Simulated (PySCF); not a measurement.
Gas-phase reaction: 2 GeH3F + CH3GeH3 + CF4 ⇌ 3 GeH2F2 + 2 CH3

Computed with PySCF and rigid-rotor harmonic-oscillator thermochemistry at 1 bar. † marks an energy on the PBE0/def2-TZVP geometry and frequencies; other levels use their own. MP2 and CCSD(T) freeze the core. 6-31G* has spherical d functions here. Open shells (unrestricted): CH3 (multiplicity 2); the rest are closed-shell singlets. B3LYP is the form with VWN-RPA correlation. Ge: all electrons, no relativistic terms. GeH2F2: computed as isolated molecules; such fragments, hydroxides, amides, oligomers or adducts are transient or little studied in the gas. MP2 isn't extrapolated to the basis-set limit. CCSD(T) isn't extrapolated to the basis-set limit.

```
level              ΔH°(298 K), kJ
-----------------  --------------
B3LYP/6-31G*                  ___
CCSD(T)/def2-SVP†              21
HF/6-31G*                     -93
HF/def2-TZVP†                 ___
M06-2X/def2-TZVP†             ___
MP2/def2-SVP†                   6
PBE/def2-TZVP†                  0
PBE0/def2-TZVP                ___
```

Question: Fill in the missing entries.

Answer: 
- B3LYP/6-31G*, ΔH°(298 K), kJ: 25
- HF/def2-TZVP†, ΔH°(298 K), kJ: -159
- M06-2X/def2-TZVP†, ΔH°(298 K), kJ: -67
- PBE0/def2-TZVP, ΔH°(298 K), kJ: -3
